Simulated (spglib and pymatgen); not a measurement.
Space group P4bm (No. 100); a = 8.902 Å, b = 8.902 Å, c = 5.596 Å, α = 90.00°, β = 90.00°, γ = 90.00°

| atom | site | symmetry | x | y | z |
|---|---|---|---|---|---|
| Rb | 4c | ..m | 0.3310 | 0.1690 | 0.0010 |
| V | 4c | ..m | 0.1340 | 0.3660 | 0.5261 |
| V | 2a | 4.. | 0.0000 | 0.0000 | 0.5345 |
| O | 2a | 4.. | 0.0000 | 0.0000 | 0.2453 |
| O | 8d | 1 | 0.0844 | 0.1920 | 0.6358 |
| O | 2b | 2.mm | 0.0000 | 0.5000 | 0.6410 |
| O | 4c | ..m | 0.1306 | 0.3694 | 0.2320 |

Primitive lattice vectors (Å):
```
8.9022  0.0000  0.0000
0.0000  8.9022  0.0000
0.0000  0.0000  5.5963
```

**Question.** Compute the reciprocal basis b1, b2, b3 (a_i·b_j = 2π δ_ij).

**Answer.** rows in 1/Å:
```
0.7058  0.0000  0.0000
0.0000  0.7058  0.0000
0.0000  0.0000  1.1227
```

Zone volume 0.5593 Å⁻³.

**Question.** Reduce the Γ-centred 6×6×8 Monkhorst–Pack mesh by symmetry and time reversal: how many points are left?

**Answer.** 50 of 288.

Structure: Materials Project mp-510519, relaxed with DFT. Worked out with spglib and pymatgen to 0.01 Å.
